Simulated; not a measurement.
Output of an unnamed-code run (abridged):

```
Pseudopotentials: kind: paw
Pseudopotential: Y, paw, valence charge 11
Pseudopotential: Ga, paw, valence charge 13
Pseudopotential: C, paw, valence charge 4
Crystal: 5 atoms, lattice volume = 114.387 Å³
Basis set: ecut = 420 eV, 2205 PW (Γ), exchange–correlation on 72×72×72 points (8 copies of the dense FFT grid, shifted against one another)
Bands: 30, of which v1, the nominal top of the filled ones, is band 25 counted from 1 (24 counted from 0)
Symmetry: 1 space group operations
Space group: P1 (ITA 1), of the structure as read, at distance tolerance 4.9e-5 Å
k-points: 36 of 64 (time reversal used)
PAW frozen core: Y, regenerated for the run's functional, and the local potential with it
PAW frozen core: Ga, regenerated for the run's functional, and the local potential with it
PAW frozen core: C, regenerated for the run's functional, and the local potential with it
Initial density: superposition of atomic densities (chi_scale 0.1, normalization cell, long waves kept (reshape's long-wave potential 0.00 eV rms))
Initial wavefunctions: pseudopotential atomic-orbital guess
Eigensolver: davidson
Functional: x = pbesol(κ = 0.804, μ = 0.12345679012345678), c = pbesol(β = 0.046)
SCF iter   1: F=—  HF=-15379.803775 eV  |F-HF|=—  |Δ(HF+E_count)|=         —  Δρ=5.75e-2  dr2=9.42e0  ethr=3.10e-3  ⟨swp⟩=5.4  Hψ=4398  notcnv=0
all-band conjugate gradients solve this SCF's bands
preconditioner: auto → Kerker (q_TF=auto, 2.377 Å⁻¹)
SCF iter   2: F=—  HF=-15377.985674 eV  |F-HF|=—  |Δ(HF+E_count)|=    1.82e0  Δρ=2.28e-2  dr2=1.28e0  ethr=3.10e-3  ⟨swp⟩=2.6  Hψ=2065  notcnv=0
SCF iter   3: F=—  HF=-15377.736793 eV  |F-HF|=—  |Δ(HF+E_count)|=   2.49e-1  Δρ=1.28e-2  dr2=3.29e-1  ethr=2.56e-3  ⟨swp⟩=2.0  Hψ=1747  notcnv=0
SCF iter   4: F=—  HF=-15377.672716 eV  |F-HF|=—  |Δ(HF+E_count)|=   6.41e-2  Δρ=5.82e-3  dr2=4.16e-2  ethr=6.59e-4  ⟨swp⟩=2.0  Hψ=1735  notcnv=0
SCF iter   5: F=—  HF=-15377.660018 eV  |F-HF|=—  |Δ(HF+E_count)|=   1.27e-2  Δρ=1.75e-3  dr2=3.73e-3  ethr=8.33e-5  ⟨swp⟩=2.3  Hψ=1871  notcnv=0
SCF iter   6: F=—  HF=-15377.659162 eV  |F-HF|=—  |Δ(HF+E_count)|=   8.56e-4  Δρ=3.55e-4  dr2=1.31e-4  ethr=7.46e-6  ⟨swp⟩=2.2  Hψ=1433  notcnv=0
SCF iter   7: F=—  HF=-15377.659215 eV  |F-HF|=—  |Δ(HF+E_count)|=   5.24e-5  Δρ=1.19e-4  dr2=2.30e-5  ethr=2.63e-7  ⟨swp⟩=2.0  Hψ=1547  notcnv=0
SCF iter   8: F=—  HF=-15377.659210 eV  |F-HF|=—  |Δ(HF+E_count)|=   4.94e-6  Δρ=2.84e-5  dr2=1.65e-6  ethr=4.61e-8  ⟨swp⟩=2.0  Hψ=1529  notcnv=0
SCF iter   9: F=—  HF=-15377.659210 eV  |F-HF|=—  |Δ(HF+E_count)|=   1.50e-7  Δρ=1.17e-5  dr2=2.40e-7  ethr=3.30e-9  ⟨swp⟩=2.0  Hψ=1577  notcnv=0
SCF iter  10: F=-15377.659210 eV  HF=-15377.659210 eV  |F-HF|=1.78e-10  |Δ(HF+E_count)|=   3.73e-8  Δρ=2.70e-6  dr2=4.91e-9  ethr=2.00e-10  ⟨swp⟩=4.9  Hψ=3919  notcnv=0
SCF 1 converged in 10 iterations: F = -15377.659210 eV  dr2 = 4.91e-9
SCF converged after 10 iterations
Free energy (F): -15377.659210 eV
Harris-Foulkes:  -15377.659210 eV  (|F-HF|=1.78e-10)
Internal energy: -15377.599869 eV  (E = F + TS)
E sigma→0 (E₀):  -15377.629539 eV
Entropy (-TS):   -0.059341 eV (-11.868 meV/atom)
Fermi energy:    9.787746 eV
--- Per-component energies (eV) ---
  E_band       = -341.739979
  E_kinetic    = 1145.934523
  E_local      = -3211.063739  (includes V_loc(G=0)·N_el)
  E_nonlocal   = 13.555115
  E_hartree    = 1484.545460
  E_xc         = -642.297230
  E_vxc        = -729.944030  (∫ρ·V_xc dr)
  E_paw        = -10336.984106  (= ΣΔE_a)
  E_vpaw       = -529.313767  (= ΣTr[D̂ρ^β])
  E_aug_tail   = -0.000128  (compensation charges beyond the density's cutoff)
  E_ewald      = -3832.620164
  E_core_change = 1.330400  (= ΣΔE_core)
  E_smearing   = -0.059341  (= −TS)
  E_closure    = -0.000000  (closes the sum)
  Σ components = -15377.659210   (vs F -15377.659210, Δ=0.00e0)
--- Forces (eV/Å), atoms counted from 1 ---
  atom   1  Y     -0.15793813    -0.23073576     0.06592773
  atom   2  Y      0.68110624     0.30878803     0.28395713
  atom   3  Y      0.02355895    -0.03676117     0.21073424
  atom   4  Ga    -0.07887435     0.11894430    -0.06009251
  atom   5  C     -0.46786253    -0.16023391    -0.50052941
  max |Σ_I F_I| component: 9.82e-6 eV/Å
--- Stress (GPa, compression-positive) ---
       -2.064311      -0.019161      -0.041158
       -0.019161      -2.300221      -0.072809
       -0.041158      -0.072809      -2.092730
  P = ⅓ Tr σ = -2.1524 GPa (-21.524 kbar)
  The stress holds the Pulay correction. Without it, at fixed plane waves, as pw.x and ABINIT print it: P = -2.1865 GPa
--- Band table (eV; the first three rows and the last of 36) ---
  k-point 0: bands = ["-32.2418", "-32.1270", "-32.1079", "-12.5829", "-12.5713", "-12.5661", "-12.2319", "-12.2274", "-12.2151", "-11.9597", "-11.9500", "-11.9490", "-3.9036", "-3.9031", "-3.9019", "-3.8994", "-3.8982", "-0.0314", "3.6979", [...]
  k-point 1: bands = ["-32.2282", "-32.1328", "-32.1157", "-12.5363", "-12.5245", "-12.4988", "-12.2452", "-12.2442", "-12.2238", "-12.0579", "-11.9928", "-11.9808", "-3.9026", "-3.9017", "-3.9005", "-3.8973", "-3.8962", "0.3137", "4.0032", [...]
  k-point 2: bands = ["-32.2090", "-32.1483", "-32.1191", "-12.4770", "-12.4581", "-12.3608", "-12.2798", "-12.2700", "-12.2425", "-12.2236", "-12.0286", "-12.0145", "-3.9023", "-3.8999", "-3.8987", "-3.8955", "-3.8939", "0.7207", "4.3879", [...]
  k-point 35: bands = ["-32.1802", "-32.1475", "-32.1467", "-12.8822", "-12.5494", "-12.5426", "-12.5255", "-12.0410", "-12.0369", "-12.0236", "-11.8910", "-11.8851", "-3.9048", "-3.9044", "-3.9031", "-3.8923", "-3.8913", "2.2115", "4.5890", [...]
```

The structure:

```
CELL_PARAMETERS angstrom
      4.85429     0.00000     0.00000
      0.00000     4.85429     0.00000
      0.00000     0.00000     4.85429
ATOMIC_POSITIONS crystal
  Y  0.50274 0.00490 0.49790
  Y  0.98793 0.48695 0.48296
  Y  0.49018 0.51119 0.99432
  Ga 0.00719 0.98888 0.01036
  C  0.51197 0.50809 0.51446
```

Problem. What input produced this log?

Solution. Other spellings and defaults could give the same log, and not every line can be read from it. The input that was run (DFT, PBEsol, plane waves, PAW files made with PBE):

Input for the unnamed code:
```yaml
# Y3GaC
crystal:
  lattice:
    - [4.85429000, 0.00000000, 0.00000000]
    - [0.00000000, 4.85429000, 0.00000000]
    - [0.00000000, 0.00000000, 4.85429000]
  atoms:
    - { symbol: Y, position: [0.50273500, 0.00490100, 0.49790100] }
    - { symbol: Y, position: [-0.01206800, 0.48694800, 0.48295500] }
    - { symbol: Y, position: [0.49018000, 0.51118900, -0.00568300] }
    - { symbol: Ga, position: [0.00718500, -0.01112400, 0.01036400] }
    - { symbol: C, position: [0.51196800, 0.50808600, 0.51446300] }
basis:
  ecutwfc: 420.0
kpoints:
  mp_grid: { grid: [4, 4, 4] }
hamiltonian:
  xc: pbesol
  pseudopotentials: { paw: { folder: ./paw }, kind: paw }
scf:
  occupations: { method: fermi_dirac, width: 0.1 }
output:
  forces: true
  eigenvalues: true
  stress: true
```

The starting cell comes from a database of computed structures (which also holds hypothetical and non-ambient phases and stackings), without a prior relaxation at this level. Its atoms were displaced at random from the sites of space group no. 221. The unnamed code's pressure includes its estimate of the finite-basis (Pulay) stress.

The unnamed code is a first-principles code.
